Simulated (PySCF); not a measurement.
Constitutional and geometric isomers with formula CH5BSi. Gas-phase values, no solvent. One relaxed conformer stands for each flexible species; it need not be the lowest. Strings in code marks are SMILES.

The HOMO–LUMO gap from two functionals at the same geometries (B3LYP-D3(BJ)/def2-TZVP), both in PySCF: PBE-D3(BJ)/def2-TZVP and B3LYP-D3(BJ)/def2-TZVP. B3LYP has the VWN-RPA correlation part, as in Gaussian. 

| species | B3LYP-D3(BJ)/def2-TZVP (eV) |
|---|---|
| `[SiH2]=CB` | 4.67 |
| `B1C[SiH2]1` | 5.12 |
| `B[SiH]=C` | 3.51 |
| `CB=[SiH2]` | 3.10 |
| `[H]/B=C\[SiH3]` | 5.17 |
| `C=B[SiH3]` | 4.40 |

**Question.** What does PBE-D3(BJ)/def2-TZVP give for each?

**Answer.** 
- `[SiH2]=CB`: 3.33
- `B1C[SiH2]1`: 3.58
- `B[SiH]=C`: 2.22
- `CB=[SiH2]`: 1.65
- `[H]/B=C\[SiH3]`: 3.56
- `C=B[SiH3]`: 2.79
Over these rows, drawn at random from the members with no instability flagged (it was tested for open shells, ions and some series alone), PBE minus B3LYP-D3(BJ): mean -1.47 eV, from -1.61 eV to -1.29 eV.
